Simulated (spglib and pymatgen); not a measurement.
Input:

```yaml
crystal:
  lattice:
    - [0.00000, 4.38094, 4.38094]
    - [4.38094, 0.00000, 4.38094]
    - [4.38094, 4.38094, 0.00000]
  atoms:
    - { symbol: K, position: [0.25000, 0.25000, 0.25000] }
    - { symbol: K, position: [0.75000, 0.75000, 0.75000] }
    - { symbol: K, position: [0.50000, 0.50000, 0.50000] }
    - { symbol: Fe, position: [0.00000, 0.00000, 0.00000] }
    - { symbol: F, position: [0.77971, 0.22029, 0.22029] }
    - { symbol: F, position: [0.22029, 0.77971, 0.77971] }
    - { symbol: F, position: [0.22029, 0.77971, 0.22029] }
    - { symbol: F, position: [0.77971, 0.22029, 0.77971] }
    - { symbol: F, position: [0.22029, 0.22029, 0.77971] }
    - { symbol: F, position: [0.77971, 0.77971, 0.22029] }
```

Q: Reduce this cell to its standard setting and name the space group.

A: Cubic, point group m-3m, Pearson symbol cF40; the primitive cell holds 10 atoms. Sites, in one of the equivalent choices of origin:

Space group Fm-3m (No. 225); a = b = c = 8.762 Å, α = β = γ = 90.00°

```json
[
 {"atom": "K", "site": "8c", "symmetry": "-43m", "x": "0.2500", "y": "0.2500", "z": "0.2500"},
 {"atom": "K", "site": "4b", "symmetry": "m-3m", "x": "0.5000", "y": "0.5000", "z": "0.5000"},
 {"atom": "Fe", "site": "4a", "symmetry": "m-3m", "x": "0.0000", "y": "0.0000", "z": "0.0000"},
 {"atom": "F", "site": "24e", "symmetry": "4m.m", "x": "0.0000", "y": "0.0000", "z": "0.2203"}
]
```

Structure: Materials Project mp-1111491, relaxed with DFT. (spglib and pymatgen; tolerance 0.01 Å.)
